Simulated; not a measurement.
# Mg on Pd(111): change of the work function, part 4 of 4

Aim: the work function of Pd(111) at several coverages of Mg (fcc site), and the dipole that each adsorbate carries.

Plane-wave DFT, PBE, built-in PAW.

So far, work function, upper face (eV): step 2 (the clean slab) 5.27; step 3 (37 atoms, coverage 0.111 ML, cell 3x3) 3.79; step 4 (17 atoms, coverage 0.25 ML, cell 2x2) 3.02.

## (5) Adsorbate added, k-mesh 6×6×1, coverage 0.5 ML (continued)

The density of states has structure finer than the step of the table below, so its rows give means over 0.25 eV, whole bins alone (the curve runs from -8 to 1.98 eV). Peaks (eV: height): -3.340: 54.5, -3.220: 53.5, -2.890: 51.9, -2.770: 58.1, -2.560: 51.6, -2.380: 57.7, -2.230: 60.4.

The density of states by energy, zero at the Fermi level; means over each step:

| energy (eV) | density of states (states/eV a cell) |
| --- | --- |
| -7.00 | 0 |
| -6.75 | 0.0245 |
| -6.50 | 0.853 |
| -6.25 | 0.945 |
| -6.00 | 1.11 |
| -5.75 | 2.10 |
| -5.50 | 2.41 |
| -5.25 | 3.43 |
| -5.00 | 7.11 |
| -4.75 | 22.6 |
| -4.50 | 29.9 |
| -4.25 | 38.0 |
| -4.00 | 31.6 |
| -3.75 | 30.2 |
| -3.50 | 18.3 |
| -3.25 | 31.5 |
| -3.00 | 30.7 |
| -2.75 | 39.1 |
| -2.50 | 37.9 |
| -2.25 | 42.7 |
| -2.00 | 30.1 |
| -1.75 | 29.5 |
| -1.50 | 30.2 |
| -1.25 | 34.8 |
| -1.00 | 39.7 |
| -0.75 | 30.8 |
| -0.50 | 33.3 |
| -0.25 | 41.3 |
| 0.00 | 30.2 |
| 0.25 | 10.6 |
| 0.50 | 5.71 |
| 0.75 | 6.52 |
| 1.00 | 5.49 |
| 1.25 | 5.07 |
| 1.50 | 6.83 |
| 1.75 | 6.51 |

The relaxation took 6 steps and lowered the energy by 0.44 eV; the largest force on the free atoms ends at 0.0018 eV/Å.

The covered face has 3.56 eV, -1.71 eV against the clean one; the bare back face has moved by -0.04 eV, a measure of how thin the slab is.

## (6) Adsorbate added, k-mesh 12×12×1, coverage 1 ML

System of this step: Mg/Pd(111). The cell holds 5 atoms: 4 Pd and 1 Mg. Its edges and angles: a = 2.751 Å, b = 2.751 Å, c = 27.251 Å, α = 90.0°, β = 90.0°, γ = 60.0°. Vacuum lies along c.

Another coverage, to see how the dipoles act on each other as their distance changes.

File input.yaml:

```yaml
crystal:
  lattice:
    - [2.7506453788, 0.0, 0.0]
    - [1.3753226894, 2.3821287749, 0.0]
    - [0.0, 0.0, 27.2509922158]
  atoms:
    - { symbol: Pd, position: [0.0, 0.0, 0.3302632039] }
    - { symbol: Pd, position: [0.3333333333, 0.3333333333, 0.4126782782] }
    - { symbol: Pd, position: [0.6666666667, 0.6666666667, 0.4968584145] }
    - { symbol: Pd, position: [0.0, 0.0, 0.5813960907] }
    - { symbol: Mg, position: [0.3333333333, 0.3333333333, 0.6697367961] }
kpoints:
  mp_grid: { grid: [12, 12, 1] }
hamiltonian:
  xc: pbe
scf:
  occupations: { method: fermi_dirac, width: 0.1 }
  convergence: { dr2_threshold: 1.0e-08 }
efield:
  axis: 3
  dipole_correction: true
  ramp_position: 0.97
  ramp_width: 0.06
relax:
  f_tol: 0.02
  max_steps: 60
  constraints: [{ sites: [0, 1] }]
output:
  write_potential: true
  write_density: true
  volumetric_format: npy
```

On the command line:

```sh
> dft run input.yaml --threads 4 --pin off --max-ram 16384MiB --backend cpu --events-out ev --progress --plain --runs-dir out
```

Numbers of over 12 decimals in the logs are rounded to 6 here.

Log:

```text
[...]
Crystal: 5 atoms, lattice volume = 178.559 Å³
Basis set: ecut = 420 eV, 3517 PW (Γ), exchange–correlation on 40×40×384 points (8 copies of the dense FFT grid, shifted against one another)
Bands: 50, of which v1, the nominal top of the filled ones, is band 41 counted from 1 (40 counted from 0)
Symmetry: 6 space group operations
[...]
--- Relaxed structure (4 steps of the walk, 4 accepted, 0 SCFs on fresh bases) ---
  F+E_penalty+E_count = -29814.72799046 eV   max|allowed force component| = 2.192e-3 eV/Å
  atoms:
[...]
- { symbol: Pd, position: [0.333333, 0.333333, 0.412678] }
    - { symbol: Pd, position: [0.666667, 0.666667, 0.497470] }
[...]
- { symbol: Mg, position: [0.333333, 0.333333, 0.664015] }
[key lines of the parts left out:]
SCF converged after 9 iterations
Free energy (F): -29814.727990 eV
Fermi energy:    4.669983 eV
Dipole field:    D = 0.040667 V/Å  (p = 0.040129 e·Å, saw-weighted, corrected)
Work function:   Φ+ = 4.1261 eV   Φ− = 5.2343 eV
```

Elapsed: 16 s, on 4 threads of Arm Neoverse V1, shared host; peak memory 0.53 GiB.

Step by step:

| step | energy less that of the first step (eV) | largest force component (eV/Å) |
| --- | --- | --- |
| 1 | 0.0000 | 0.7175 |
| 2 | -0.0654 | 0.3329 |
| 3 | -0.0755 | 0.0250 |
| 4 | -0.0756 | 0.0022 |

Forces are held to the 6 operations that the run works with; a distortion that breaks them can't arise in this run.

The atoms that moved most (Å):

| atom | dx | dy | dz | length |
| --- | --- | --- | --- | --- |
| Mg5 | 0.000 | 0.000 | -0.156 | 0.156 |
| Pd4 | 0.000 | 0.000 | 0.067 | 0.067 |
| Pd3 | 0.000 | 0.000 | 0.017 | 0.017 |

Final coordinates:

```xyz
5
Lattice="2.7506 0.0000 0.0000 1.3753 2.3821 0.0000 0.0000 0.0000 27.2510" Properties=species:S:1:pos:R:3
Pd    0.0000    0.0000    9.0000
Pd    1.3753    0.7940   11.2459
Pd    2.7506    1.5881   13.5566
Pd    0.0000    0.0000   15.9107
Mg    1.3753    0.7940   18.0951
```

The relaxation took 4 steps and lowered the energy by 0.076 eV; the largest force on the free atoms ends at 0.0022 eV/Å.

The covered face has 4.13 eV, -1.14 eV against the clean one; the bare back face has moved by -0.01 eV, a measure of how thin the slab is.

## (7) Work function against coverage

This step: plane-wave DFT, PBE, built-in PAW; work function against coverage.

The runs are now put side by side.

This step gave:

- work function of the clean face: 5.268 eV
- largest change of the work function: -2.244 eV

The work function of the covered face by coverage:

| coverage (adsorbates/nm²) | work function of the covered face (eV) |
| --- | --- |
| 0.00 | 5.27 |
| 1.70 | 3.79 |
| 3.82 | 3.02 |
| 7.63 | 3.56 |
| 15.26 | 4.13 |

The dipole per adsorbate comes from the change of the cell's dipole. Coverage, by row:

| coverage (1/nm²) | coverage (ML) | work function (eV) | change (eV) | dipole per adsorbate, positive end outwards (debye) | mean height of the added atoms over the highest substrate atom (Å) |
| --- | --- | --- | --- | --- | --- |
| 1.696 | 0.1111 | 3.788 | -1.48 | 2.318 | 1.935 |
| 3.815 | 0.25 | 3.024 | -2.244 | 1.549 | 1.861 |
| 7.631 | 0.5 | 3.56 | -1.708 | 0.58 | 1.969 |
| 15.26 | 1 | 4.126 | -1.142 | 0.196 | 2.184 |

## (8) What came out

```json
{
 "work function of the clean face": "5.27 eV",
 "work function at 0.11 ML": "3.79 eV",
 "work function at 0.25 ML": "3.02 eV",
 "work function at 0.5 ML": "3.56 eV",
 "work function at 1 ML": "4.13 eV",
 "dipole per adsorbate at 0.11 ML, positive end outwards": "2.32 D"
}
```

In words: Mg lowers the work function of Pd(111) at the lowest coverage, by 1.48 eV: the adsorbate layer has its positive end outwards. The dipole per adsorbate falls from 2.32 to 0.20 D as the layer fills. Neighbouring dipoles depolarise each other, and heights and bonding change with coverage too. The work function passes a minimum near 0.25 ML among the coverages run and rises again. The slab has 4 layers, at the tabulated experimental lattice constant, one starting site was run, and quantum-size effects of a slab this thin can reach one or two tenths of an eV.

[Logs are printed without paths, hosts, clocks, repeated set-up lines and the standing remarks that a program may print on its own settings, such as how far it seeks lower states.]

[Hosts, paths, dates, database ids (printed as entryN), source tags and the programs' standing remarks are cut or masked in the printed files.]

[Maps of the electrostatic potential energy from the program leave out the sawtooth potential of an applied field or a dipole correction, so their vacuum need not be flat; planar profiles and work functions include it.]

[The density of states shown here was stored with 400 of the rows of the run's finer table, so its peaks can read low, often by over a quarter, or be missed, and its means over a window can be off by a tenth or more.]
